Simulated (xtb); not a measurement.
xtb input:

```bash
xtb mol.xyz --gfn 2 --ohess tight --chrg 1 --uhf 0
```
mol.xyz:
```
5

Ta    -0.02840166    -0.02319395     0.01218283
H      1.30946113    -0.23523586     1.22425159
H     -1.23009403     0.99345138     0.69425824
H     -0.69111427    -1.53039472    -0.47971850
H      0.67139429     0.82630839    -1.44174083
```

Which total energy does the run end on?

-3.38387 Eh (GFN2-xTB).

The spin state was set by rule; other spins were not relaxed.
